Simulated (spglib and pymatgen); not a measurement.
Space group Pm-3m (No. 221); a = b = c = 4.689 Å, α = β = γ = 90.00°

```json
[
 {"atom": "Sc", "site": "3c", "symmetry": "4/mm.m", "x": "0.0000", "y": "0.5000", "z": "0.5000"},
 {"atom": "In", "site": "1a", "symmetry": "m-3m", "x": "0.0000", "y": "0.0000", "z": "0.0000"},
 {"atom": "B", "site": "1b", "symmetry": "m-3m", "x": "0.5000", "y": "0.5000", "z": "0.5000"}
]
```

Decompose the zone-centre vibrations into irreducible representations and say which are IR or Raman active.

Point group m-3m, 5 atoms in the primitive cell, 15 modes. Γ = 4T1u + T2u. Acoustic: T1u. IR active: 3T1u. Raman active: none. Silent: T2u. (Labels as in phonopy's character tables, standard setting.)

Coordinates from mp-19726 of the Materials Project (computed, not measured). Worked out with spglib and pymatgen to 0.01 Å.
